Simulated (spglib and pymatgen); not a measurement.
A powder of Sc2Mn2O7 is cubic.

Simulated powder pattern, Cu Kα, λ = 1.54184 Å (kinematic, ideal powder, no thermal factors, no anomalous dispersion; the 18 strongest lines at most, above 1 %, up to 2θ = 90°):

```csv
2θ (°),I/Imax (%)
16.01,4.2
30.92,6.5
32.34,100
37.51,13
41.02,2.4
46.38,1.3
49.38,3.2
54.09,58
64.44,34
67.69,5.0
70.07,1.2
76.26,2.2
80.04,6.8
88.98,13
```

Task: Index the lines and give the lattice centring and cell parameters.

Result: With 1/d² = (h² + k² + l²)/a², the values of sin²θ stand in the ratios 3 : 11 : 12 : 16 : 19 : 24 : 27 : 32 : 44 : 48 : 51 : 59 : 64 : 76. Centring F, a = b = c = 9.591 Å, α = β = γ = 90.00°. Lines: 16.01° (111), 30.92° (311), 32.34° (222), 37.51° (400), 41.02° (331), 46.38° (422), 49.38° (333)+(511), 54.09° (440), 64.44° (622), 67.69° (444), 70.07° (551)+(711), 76.26° (731)+(553), 80.04° (800), 88.98° (662). The structure behind the pattern has space group Fd-3m, origin choice 1 (No. 227); the lines alone need not fix it.

The structure is the DFT-relaxed one (GGA, GGA+U or r2SCAN) of Materials Project entry mp-17619. Worked out with spglib and pymatgen to 0.01 Å.
